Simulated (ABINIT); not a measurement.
ABINIT run on Na (Im-3m, 1 atom in the cell): self-consistent single point

Method: PBE, norm-conserving pseudopotentials (PseudoDojo nc-sr-05 PBE standard) (plane waves; ABINIT).

Input as run:

```
# Na, PseudoDojo nc-sr-05 PBE standard
pp_dirpath "./"
pseudos "Na.upf"
acell 3.6892682201 3.6892682201 3.6892682201 Angstrom
rprim
        -0.5773502692    0.5773502692    0.5773502692
         0.5773502692   -0.5773502692    0.5773502692
         0.5773502692    0.5773502692   -0.5773502692
natom 1
ntypat 1
znucl 11
typat 1
xred    0.0000000000    0.0000000000    0.0000000000
ecut 1197 eV
ixc 11
occopt 3
tsmear 0.00367493
nband 10
kptopt 1
ngkpt 9 9 9
nshiftk 1
shiftk 0 0 0
nstep 60
toldfe 1.0e-09
prtwf 0
prtden 0
enunit 2
```

The program printed (abridged):

```
 Symmetries : space group Im -3 m (#229); Bravais cI (body-center cubic)

 -outvars: echo values of preprocessed input variables --------
            acell      6.9717065667E+00  6.9717065667E+00  6.9717065667E+00 Bohr
             ecut      4.39889425E+01 Hartree
           enunit           2
              ixc          11
         kptrlatt        9    0    0      0    9    0      0    0    9
          kptrlen      6.27453591E+01
            natom           1
            nband          10
            ngfft          45      45      45
             nkpt          35
            nstep          60
             nsym          48
           ntypat           1
           occopt           3
            rprim     -5.7735026920E-01  5.7735026920E-01  5.7735026920E-01
                       5.7735026920E-01 -5.7735026920E-01  5.7735026920E-01
                       5.7735026920E-01  5.7735026920E-01 -5.7735026920E-01
          spgroup         229
           toldfe      1.00000000E-09 Hartree
           tsmear      3.67493000E-03 Hartree
            typat      1
            znucl       11.00000

== DATASET  1 ==================================================================

 Exchange-correlation functional for the present dataset will be:
  GGA: Perdew-Burke-Ernzerhof functional - ixc=11
 Citation for XC functional:
  J.P.Perdew, K.Burke, M.Ernzerhof, PRL 77, 3865 (1996)

 Real(R)+Recip(G) space primitive vectors, cartesian coordinates (Bohr,Bohr^-1):
 R(1)= -4.0251167  4.0251167  4.0251167  G(1)=  0.0000000  0.1242200  0.1242200
 R(2)=  4.0251167 -4.0251167  4.0251167  G(2)=  0.1242200  0.0000000  0.1242200
 R(3)=  4.0251167  4.0251167 -4.0251167  G(3)=  0.1242200  0.1242200  0.0000000
 Unit cell volume ucvol=  2.6085274E+02 bohr^3
 Angles (23,13,12)=  1.09471221E+02  1.09471221E+02  1.09471221E+02 degrees

 getcut: wavevector=  0.0000  0.0000  0.0000  ngfft=  45  45  45
         ecut(hartree)=     43.989   => boxcut(ratio)=   2.11495

12 -101130 1 -1 1992                          pspcod,pspxc,lmax,lloc,mmax
     nproj     2     2

   8.42439147E+01                                ecore*ucvol(ha*bohr**3)

_setup2: Arith. and geom. avg. npw (full set) are    3634.926    3634.910

--- !BeginCycle
solver: {iscf: 7, nstep: 60, nline: 4, wfoptalg: 0, }
tolerances: {toldfe: 1.00E-09, }
...

     iter   Etot(hartree)      deltaE(h)  residm     vres2
 ETOT  1  -45.699130447963    -4.570E+01 1.409E-01 1.846E+00
 ETOT  2  -45.714212949390    -1.508E-02 1.377E-03 1.354E+00
 ETOT  3  -45.714458201168    -2.453E-04 1.394E-04 2.204E-02
 ETOT  4  -45.714459034274    -8.331E-07 1.030E-04 1.576E-03
 ETOT  5  -45.714459193559    -1.593E-07 2.796E-05 2.971E-05
 ETOT  6  -45.714459194012    -4.536E-10 3.616E-05 1.050E-06
 ETOT  7  -45.714459194094    -8.177E-11 1.274E-05 5.080E-09

 At SCF step    7, etot is converged :
  for the second time, diff in etot=  8.177E-11 < toldfe=  1.000E-09

 Cartesian components of stress tensor (hartree/bohr^3)
  sigma(1 1)=  1.05204089E-05  sigma(3 2)=  0.00000000E+00
  sigma(2 2)=  1.05204089E-05  sigma(3 1)=  0.00000000E+00
  sigma(3 3)=  1.05204089E-05  sigma(2 1)=  0.00000000E+00

 ----iterations are completed or convergence reached----

 reduced coordinates (array xred) for    1 atoms
       0.000000000000      0.000000000000      0.000000000000
 cartesian forces (eV/Angstrom) at end:
    1     -0.00000000000000    -0.00000000000000    -0.00000000000000
 frms,max,avg= 0.0000000E+00 0.0000000E+00   0.000E+00  0.000E+00  0.000E+00 e/A
 length scales=  6.971706566747  6.971706566747  6.971706566747 bohr
              =  3.689268220100  3.689268220100  3.689268220100 angstroms
 Fermi (or HOMO) energy (hartree) =   0.01990   Average Vxc (hartree)=  -0.23350
 Eigenvalues (hartree) for nkpt=  35  k points:
 kpt#   1, nband= 10, wtk=  0.00137, kpt=  0.0000  0.0000  0.0000 (reduced coord)
  -1.92949   -0.89736   -0.89736   -0.89736   -0.09766    0.44242    0.44242    0.44242
   0.47773    0.47773
      occupation numbers for kpt#   1
   2.00000    2.00000    2.00000    2.00000    2.00000    0.00000    0.00000    0.00000
   0.00000    0.00000
 prteigrs : prtvol=0 or 1, do not print more k-points.

 Fermi (or HOMO) energy (eV) =   0.54140   Average Vxc (eV)=  -6.35384
 Eigenvalues (   eV  ) for nkpt=  35  k points:
 kpt#   1, nband= 10, wtk=  0.00137, kpt=  0.0000  0.0000  0.0000 (reduced coord)
 -52.50400  -24.41836  -24.41836  -24.41836   -2.65753   12.03892   12.03892   12.03892
  12.99978   12.99978
 prteigrs : prtvol=0 or 1, do not print more k-points.

--- !EnergyTerms
comment             : Components of total free energy in Hartree
kinetic             :  2.77937407190080E+01
hartree             :  2.04957617507133E+01
xc                  : -6.85570518753947E+00
Ewald energy        : -1.83086562504477E+01
psp_core            :  3.22955831969839E-01
local_psp           : -5.43601782601391E+01
non_local_psp       : -1.48018785491080E+01
internal            : -4.57139599455433E+01
'-kT*entropy'       : -4.99248550852117E-04
total_energy        : -4.57144591940941E+01
total_energy_eV     : -1.24395369708280E+03
band_energy         : -9.27238712501052E+00
...

-Cartesian components of stress tensor (GPa)         [Pressure= -3.0952E-01 GPa]
- sigma(1 1)=  3.09521064E-01  sigma(3 2)=  0.00000000E+00
- sigma(2 2)=  3.09521064E-01  sigma(3 1)=  0.00000000E+00
- sigma(3 3)=  3.09521064E-01  sigma(2 1)=  0.00000000E+00

 Calculation completed.
```

The run converged in 7 iterations.

The starting cell has typed, rounded lattice constants, without a prior relaxation at this level.
